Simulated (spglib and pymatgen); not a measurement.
Simulated powder pattern, Co Kα, λ = 1.79026 Å (kinematic, ideal powder, no thermal factors, no anomalous dispersion; the 14 strongest lines at most, above 1 %, up to 2θ = 90°):

| 2θ (°) | I/Imax (%) |
|---|---|
| 28.57 | 12 |
| 37.71 | 22 |
| 41.20 | 40 |
| 41.82 | 100 |
| 45.99 | 27 |
| 52.80 | 26 |
| 54.34 | 24 |
| 57.71 | 16 |
| 64.45 | 15 |
| 69.08 | 18 |
| 73.88 | 14 |
| 79.19 | 17 |
| 83.27 | 11 |
| 87.94 | 13 |

Which structure gives this pattern?
A) LuNiC2, Amm2 (No. 38), a = 3.4477 Å, b = 4.4567 Å, c = 5.9140 Å, α = β = γ = 90.00°
B) LuInNi4, F-43m (No. 216), a = b = c = 6.9170 Å, α = β = γ = 90.00°
C) LuNiGe2, Cmcm (No. 63), a = 3.9204 Å, b = 16.7192 Å, c = 4.0264 Å, α = β = γ = 90.00°
D) LuNi4Au, F-43m (No. 216), a = b = c = 6.9176 Å, α = β = γ = 90.00°

C, LuNiGe2, Cmcm (No. 63), a = 3.9204 Å, b = 16.7192 Å, c = 4.0264 Å, α = β = γ = 90.00°

Other candidates: LuNi4Au, DFT-relaxed, Materials Project mp-1072381; LuInNi4, DFT-relaxed, Materials Project mp-1206270; LuNiC2, DFT-relaxed, Materials Project mp-1001603.

Coordinates from mp-1095125 of the Materials Project (computed, not measured). Worked out with spglib and pymatgen to 0.01 Å.
